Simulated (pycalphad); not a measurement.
# Effect of Sn content in Zn-Sn

Computed with pycalphad from the COST 507 light-alloy database (1999), at 1 atm. The database dates from 1999; later assessments differ in places, in temperatures and in the compounds included. Phase fractions are per mole of atoms.

```
alloy             liquidus (°C)  first solid  solidus (°C)               phases at 77 °C
----------------  -------------  -----------  ------------  ----------------------------
Zn-6.15Sn (at.%)            395     hcp (Zn)           199  hcp (Zn) 0.94, bct (Sn) 0.06
Zn-8.2Sn (at.%)             [?]     hcp (Zn)           199                           [?]
Zn-16.4Sn (at.%)            376     hcp (Zn)           199  hcp (Zn) 0.84, bct (Sn) 0.16
Zn-24.6Sn (at.%)            369     hcp (Zn)           199  hcp (Zn) 0.75, bct (Sn) 0.25
```

Q: Some entries are withheld; supply them.

A: 
- Zn-8.2Sn (at.%), liquidus (°C): 389
- Zn-8.2Sn (at.%), phases at 77 °C: hcp (Zn) 0.92, bct (Sn) 0.08
